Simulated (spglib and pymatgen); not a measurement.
**Ca₂CuIrO₆ in P2₁/c**

Space group P2₁/c (No. 14); a = 5.421 Å, b = 5.634 Å, c = 9.401 Å, α = 90.00°, β = 125.07°, γ = 90.00°

```csv
atom,site,symmetry,x,y,z
Ca,4e,1,0.2648,0.0605,0.2500
Cu,2c,-1,0.0000,0.0000,0.5000
Ir,2b,-1,0.5000,0.5000,0.5000
O,4e,1,0.1572,0.4659,0.2573
O,4e,1,0.2581,0.8083,0.0507
O,4e,1,0.3668,0.2905,0.0530
```

Q: Generate every atomic position in the conventional cell.

A: 20 atoms, in fractional coordinates:

| atom | x | y | z |
|---|---|---|---|
| Ca | 0.2648 | 0.0605 | 0.2500 |
| Ca | 0.2648 | 0.4395 | 0.7500 |
| Ca | 0.7352 | 0.5605 | 0.2500 |
| Ca | 0.7352 | 0.9395 | 0.7500 |
| Cu | 0.0000 | 0.0000 | 0.5000 |
| Cu | 0.0000 | 0.5000 | 0.0000 |
| Ir | 0.5000 | 0.0000 | 0.0000 |
| Ir | 0.5000 | 0.5000 | 0.5000 |
| O | 0.1572 | 0.0341 | 0.7573 |
| O | 0.1572 | 0.4659 | 0.2573 |
| O | 0.8428 | 0.5341 | 0.7427 |
| O | 0.8428 | 0.9659 | 0.2427 |
| O | 0.2581 | 0.6917 | 0.5507 |
| O | 0.2581 | 0.8083 | 0.0507 |
| O | 0.7419 | 0.1917 | 0.9493 |
| O | 0.7419 | 0.3083 | 0.4493 |
| O | 0.3668 | 0.2095 | 0.5530 |
| O | 0.3668 | 0.2905 | 0.0530 |
| O | 0.6332 | 0.7095 | 0.9470 |
| O | 0.6332 | 0.7905 | 0.4470 |

The structure is the DFT-relaxed one (GGA, GGA+U or r2SCAN) of Materials Project entry mp-1375998. (spglib and pymatgen; tolerance 0.01 Å.)
